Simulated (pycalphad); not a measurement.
**Effect of Zn content in Sn-Zn**

CALPHAD calculation (pycalphad, COST 507 light-alloy database (1999)), 1 atm. These are 1990s assessments: newer ones move some temperatures and phases. Amounts are mole fractions of atoms.

| alloy | liquidus (K) | first solid | solidus (K) | phases at 300 K |
|---|---|---|---|---|
| Sn-6.648Zn (wt.%) | ___ | ___ | 472 | ___ |
| Sn-22.37Zn (wt.%) | 564 | HCP_ZN | 472 | BCT_A5 0.66, HCP_ZN 0.34 |
| Sn-31.76Zn (wt.%) | 598 | HCP_ZN | 472 | BCT_A5 0.54, HCP_ZN 0.46 |

What belongs in the gaps?


- Sn-6.648Zn (wt.%), liquidus (K): 476
- Sn-6.648Zn (wt.%), first solid: BCT_A5
- Sn-6.648Zn (wt.%), phases at 300 K: BCT_A5 0.89, HCP_ZN 0.11

HCP_ZN is hcp (Zn); BCT_A5 is bct (Sn).
